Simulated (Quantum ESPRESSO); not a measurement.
**Quadrupole interaction in CsGaH₄**

```
CELL_PARAMETERS angstrom
     10.19638     0.00000     0.00000
      0.00000     6.10487     0.00000
      0.00000     0.00000     8.11170
ATOMIC_POSITIONS crystal
  Cs 0.68456 0.25000 0.83572
  Cs 0.31544 0.75000 0.16428
  Cs 0.81544 0.75000 0.33572
  Cs 0.18456 0.25000 0.66428
  Ga 0.06000 0.25000 0.19632
  Ga 0.94000 0.75000 0.80368
  Ga 0.44000 0.75000 0.69632
  Ga 0.56000 0.25000 0.30368
  H  0.91640 0.25000 0.12068
  H  0.08360 0.75000 0.87932
  H  0.58360 0.75000 0.62068
  H  0.41640 0.25000 0.37932
  H  0.17130 0.25000 0.05823
  H  0.82870 0.75000 0.94177
  H  0.32870 0.75000 0.55823
  H  0.67130 0.25000 0.44177
  H  0.92070 0.96189 0.68888
  H  0.07930 0.03811 0.31112
  H  0.57930 0.03811 0.18888
  H  0.42070 0.96189 0.81112
  H  0.42070 0.53811 0.81112
  H  0.57930 0.46189 0.18888
  H  0.07930 0.46189 0.31112
  H  0.92070 0.53811 0.68888
```
Geometry: a computed entry of the Materials Project; it was not checked against measured cells. It is CsGaH4 in Pnma; whether this form has been observed was not checked. Stability against distortions was not tested.

Principal values are ordered |Vxx| ≤ |Vyy| ≤ |Vzz|, η = (Vxx − Vyy)/Vzz, and C_Q = eQVzz/h is given by its size. Cores are frozen. Against all-electron runs on small test molecules, this scheme's |Vzz| missed by −8 % on Ga, −3 to +1 % on H. Cs had no test against all-electron runs. Spin–orbit coupling is left out, a limit on Cs. The structure is static (0 K, no zero-point motion).

Quadrupole moments taken as inputs (sizes, barn, from the tables of PySCF and pymatgen): ¹³³Cs 0.00343, ⁶⁹Ga 0.171, ²H 0.00286.

Question: What do the calculations give at each independent site (field gradients by the PAW reconstruction of the field gradient on a scalar-relativistic PBE ground state (a modified build of Quantum ESPRESSO, JTH datasets), 30 Ha, k-mesh 3×4×3 through Γ)?

Answer: 
| site | site symmetry | Vzz (a.u.) | η_Q | ∣C_Q∣ (MHz) |
|---|---|---|---|---|
| Cs (atoms 1, 2, 3, 4) | m | -0.124 | 0.19 | 0.10 (¹³³Cs) |
| Ga (atoms 5, 6, 7, 8) | m | -0.192 | 0.47 | 7.71 (⁶⁹Ga) |
| H1 (atoms 9, 10, 11, 12) | m | 0.105 | 0.00 | 0.071 (²H) |
| H2 (atoms 13, 14, 15, 16) | m | 0.101 | 0.00 | 0.068 (²H) |
| H3 (atoms 17, 18, 19, 20, 21, 22, …) | 1 | 0.094 | 0.01 | 0.063 (²H) |
